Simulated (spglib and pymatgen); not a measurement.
Cs₂LiSmCl₆: cubic, a = 10.7240 Å, b = 10.7240 Å, c = 10.7240 Å, α = 90.00°, β = 90.00°, γ = 90.00°.

### Question
Compute d for (230) and (131) and their interplanar angle.

### Answer
d(230) = 2.974 Å, d(131) = 3.233 Å, angle between normals 23.1°; both lie in the zone [3 -2 3].

### Question
Give the spacings of the planes (1 1 -2) and (221) and the angle between them.

### Answer
d(1 1 -2) = 4.378 Å, d(221) = 3.575 Å, angle between normals 74.2°; both lie in the zone [1 -1 0].

### Question
Compute d for (230) and (1 1 -2) and their interplanar angle.

### Answer
d(230) = 2.974 Å, d(1 1 -2) = 4.378 Å, angle between normals 55.5°; both lie in the zone [-6 4 -1].

Structure: Materials Project mp-1112671, relaxed with DFT. Worked out with spglib and pymatgen to 0.01 Å.
